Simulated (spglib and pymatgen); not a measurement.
Space group I4/mmm (No. 139); a = 7.465 Å, b = 7.465 Å, c = 10.979 Å, α = 90.00°, β = 90.00°, γ = 90.00°

```csv
atom,site,symmetry,x,y,z
Cs,4d,-4m2,0.0000,0.5000,0.2500
Au,2b,4/mmm,0.0000,0.0000,0.5000
Au,2a,4/mmm,0.0000,0.0000,0.0000
Cl,4e,4mm,0.0000,0.0000,0.2901
Cl,8h,m.2m,0.2214,0.2214,0.0000
```

Q: Do the factor-group analysis of the Γ-point phonons.

A: Point group 4/mmm, 10 atoms in the primitive cell, 30 modes. Γ = 2A1g + A2g + 2B1g + B2g + 3Eg + 5A2u + B1u + 6Eu. Acoustic: A2u + Eu. IR active: 4A2u + 5Eu. Raman active: 2A1g + 2B1g + B2g + 3Eg. Silent: A2g + B1u. (Labels as in phonopy's character tables, standard setting.)

Coordinates from mp-23484 of the Materials Project (computed, not measured). (spglib and pymatgen; tolerance 0.01 Å.)
